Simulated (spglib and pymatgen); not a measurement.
Space group P4/nmm, origin choice 1 (No. 129); a = 4.326 Å, b = 4.326 Å, c = 7.114 Å, α = 90.00°, β = 90.00°, γ = 90.00°

| atom | site | symmetry | x | y | z |
|---|---|---|---|---|---|
| La | 2c | 4mm | 0.0000 | 0.5000 | 0.3301 |
| Mn | 2a | -4m2 | 0.0000 | 0.0000 | 0.0000 |
| Si | 2c | 4mm | 0.5000 | 0.0000 | 0.1976 |

Decompose the zone-centre vibrations into irreducible representations and say which are IR or Raman active.

Point group 4/mmm, 6 atoms in the primitive cell, 18 modes. Γ = 2A1g + B1g + 3Eg + 3A2u + 3Eu. Acoustic: A2u + Eu. IR active: 2A2u + 2Eu. Raman active: 2A1g + B1g + 3Eg. Silent: none. (Labels as in phonopy's character tables, standard setting.)

The structure is the DFT-relaxed one (GGA, GGA+U or r2SCAN) of Materials Project entry mp-19737. (spglib and pymatgen; tolerance 0.01 Å.)
